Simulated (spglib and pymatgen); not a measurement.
```cif
data_As2Nb6Te6
_chemical_formula_sum 'Nb6 Te6 As2'
_space_group_name_H-M_alt 'P 1'
_space_group_IT_number 1
_cell_length_a 10.52270
_cell_length_b 10.52270
_cell_length_c 3.58294
_cell_angle_alpha 90.000
_cell_angle_beta 90.000
_cell_angle_gamma 120.000
loop_
_space_group_symop_operation_xyz
  'x, y, z'
loop_
_atom_site_label
_atom_site_type_symbol
_atom_site_fract_x
_atom_site_fract_y
_atom_site_fract_z
_atom_site_occupancy
Nb1 Nb 0.62064 0.12475 0.75000 1
Nb2 Nb 0.37936 0.87525 0.25000 1
Nb3 Nb 0.49589 0.62064 0.25000 1
Nb4 Nb 0.50411 0.37936 0.75000 1
Nb5 Nb 0.87525 0.49589 0.75000 1
Nb6 Nb 0.12475 0.50411 0.25000 1
Te1 Te 0.72181 0.66985 0.75000 1
Te2 Te 0.27819 0.33015 0.25000 1
Te3 Te 0.05196 0.72181 0.25000 1
Te4 Te 0.94804 0.27819 0.75000 1
Te5 Te 0.33015 0.05196 0.75000 1
Te6 Te 0.66985 0.94804 0.25000 1
As1 As 0.33333 0.66667 0.75000 1
As2 As 0.66667 0.33333 0.25000 1
```

Q: Find the space group, the conventional cell and the occupied Wyckoff positions.

A: Hexagonal, point group 6/m, Pearson symbol hP14; the primitive cell holds 14 atoms. Sites, in one of the equivalent choices of origin:

Space group P6₃/m (No. 176); a = b = 10.5227 Å, c = 3.5829 Å, α = β = 90.00°, γ = 120.00°

```tsv
atom	site	symmetry	x	y	z
Nb	6h	m..	0.1247	0.5041	0.2500
Te	6h	m..	0.2782	0.3302	0.2500
As	2d	-6..	0.6667	0.3333	0.2500
```

Coordinates from mp-28968 of the Materials Project (computed, not measured). Analysis: spglib and pymatgen, 0.01 Å.
